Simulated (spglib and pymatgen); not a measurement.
Space group Pnma (No. 62); a = 12.330 Å, b = 5.741 Å, c = 7.108 Å, α = 90.00°, β = 90.00°, γ = 90.00°

```json
[
 {"atom": "Ba", "site": "4c", "symmetry": ".m.", "x": "0.1000", "y": "0.7500", "z": "0.0785"},
 {"atom": "Ho", "site": "4c", "symmetry": ".m.", "x": "0.2915", "y": "0.2500", "z": "0.1190"},
 {"atom": "Ho", "site": "4c", "symmetry": ".m.", "x": "0.0745", "y": "0.2500", "z": "0.4012"},
 {"atom": "Co", "site": "4c", "symmetry": ".m.", "x": "0.1525", "y": "0.2500", "z": "0.8074"},
 {"atom": "O", "site": "8d", "symmetry": "1", "x": "0.0658", "y": "0.0033", "z": "0.6656"},
 {"atom": "O", "site": "8d", "symmetry": "1", "x": "0.2247", "y": "0.5008", "z": "0.3605"},
 {"atom": "O", "site": "4c", "symmetry": ".m.", "x": "0.1025", "y": "0.2500", "z": "0.0763"}
]
```

### Question
List the spots of the zero-order Laue zone for the beam along [001].

### Answer
one of each Friedel pair, out to 0.65 1/Å (kinematic intensities, thin crystal, no double diffraction; above 0.5 % of the strongest):

```json
[
 {"hkl": "200", "g (1/Å)": "0.162", "d (Å)": "6.165", "I (%)": "0.5"},
 {"hkl": "400", "g (1/Å)": "0.324", "d (Å)": "3.082", "I (%)": "11"},
 {"hkl": "020", "g (1/Å)": "0.348", "d (Å)": "2.871", "I (%)": "100"},
 {"hkl": "410", "g (1/Å)": "0.368", "d (Å)": "2.716", "I (%)": "11"},
 {"hkl": "4 -1 0", "g (1/Å)": "0.368", "d (Å)": "2.716", "I (%)": "11"},
 {"hkl": "420", "g (1/Å)": "0.476", "d (Å)": "2.101", "I (%)": "16"},
 {"hkl": "4 -2 0", "g (1/Å)": "0.476", "d (Å)": "2.101", "I (%)": "16"},
 {"hkl": "600", "g (1/Å)": "0.487", "d (Å)": "2.055", "I (%)": "29"},
 {"hkl": "610", "g (1/Å)": "0.517", "d (Å)": "1.935", "I (%)": "1.5"},
 {"hkl": "6 -1 0", "g (1/Å)": "0.517", "d (Å)": "1.935", "I (%)": "1.5"},
 {"hkl": "620", "g (1/Å)": "0.598", "d (Å)": "1.671", "I (%)": "3.5"},
 {"hkl": "6 -2 0", "g (1/Å)": "0.598", "d (Å)": "1.671", "I (%)": "3.5"},
 {"hkl": "430", "g (1/Å)": "0.615", "d (Å)": "1.626", "I (%)": "4.6"},
 {"hkl": "4 -3 0", "g (1/Å)": "0.615", "d (Å)": "1.626", "I (%)": "4.6"},
 {"hkl": "800", "g (1/Å)": "0.649", "d (Å)": "1.541", "I (%)": "5.2"}
]
```

The structure is the DFT-relaxed one (GGA, GGA+U or r2SCAN) of Materials Project entry mp-505037. (spglib and pymatgen; tolerance 0.01 Å.)
